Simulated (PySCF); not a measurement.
Gas-phase reaction: SiH2Cl2 + SiCl2 = 2 SiHCl2

Method: PySCF energies (xtb for GFN2) plus ideal-gas RRHO corrections (1 bar). † marks an energy on the PBE0/def2-TZVP geometry and frequencies; other levels use their own. MP2 and CCSD(T) freeze the core. 6-31G* has spherical d functions here. Open shells (unrestricted): SiHCl2 (multiplicity 2); the rest are closed-shell singlets. GFN2 has no spin-polarisation term. B3LYP is the form with VWN-RPA correlation. SiHCl2: computed as isolated molecules; such fragments, hydroxides, amides, oligomers or adducts are transient or little studied in the gas. MP2 isn't extrapolated to the basis-set limit; its ΔH°(298 K) is 169.7 kJ in def2-SVP and 175.2 kJ in def2-TZVPP. CCSD(T) isn't extrapolated to the basis-set limit; its ΔH°(298 K) is 181.4 kJ in def2-SVP and 182.6 kJ in def2-TZVPP. The harmonic model lacks anharmonicity and excited electronic states, which grow with temperature; levels with a mode under 35 cm⁻¹ are left out.

ΔH° and ΔS° at 298 K: B3LYP/6-31G* 172 kJ, 25 J/K; CCSD(T)/def2-SVP† 181 kJ, 24 J/K; GFN2-xTB 208 kJ, 26 J/K; HF/def2-TZVP† 109 kJ, 24 J/K; MP2/def2-SVP† 170 kJ, 24 J/K; PBE0/def2-QZVP† 154 kJ, 24 J/K.

Question: With the heat capacities included, give log10 K (1 bar) at 500, 600, 800, 2000, 2500 K from B3LYP/6-31G*, CCSD(T)/def2-SVP†, GFN2-xTB, HF/def2-TZVP†, MP2/def2-SVP†, PBE0/def2-QZVP†.

Answer: 
```json
[
 {"T (K)": "500", "B3LYP/6-31G*": "-16.7", "CCSD(T)/def2-SVP†": "-17.7", "GFN2-xTB": "-20.4", "HF/def2-TZVP†": "-10.1", "MP2/def2-SVP†": "-16.4", "PBE0/def2-QZVP†": "-14.8"},
 {"T (K)": "600", "B3LYP/6-31G*": "-13.7", "CCSD(T)/def2-SVP†": "-14.5", "GFN2-xTB": "-16.8", "HF/def2-TZVP†": "-8.2", "MP2/def2-SVP†": "-13.5", "PBE0/def2-QZVP†": "-12.1"},
 {"T (K)": "800", "B3LYP/6-31G*": "-9.9", "CCSD(T)/def2-SVP†": "-10.5", "GFN2-xTB": "-12.2", "HF/def2-TZVP†": "-5.8", "MP2/def2-SVP†": "-9.8", "PBE0/def2-QZVP†": "-8.8"},
 {"T (K)": "2000", "B3LYP/6-31G*": "-3.1", "CCSD(T)/def2-SVP†": "-3.4", "GFN2-xTB": "-4.0", "HF/def2-TZVP†": "-1.5", "MP2/def2-SVP†": "-3.1", "PBE0/def2-QZVP†": "-2.7"},
 {"T (K)": "2500", "B3LYP/6-31G*": "-2.2", "CCSD(T)/def2-SVP†": "-2.4", "GFN2-xTB": "-2.9", "HF/def2-TZVP†": "-0.9", "MP2/def2-SVP†": "-2.2", "PBE0/def2-QZVP†": "-1.8"}
]
```
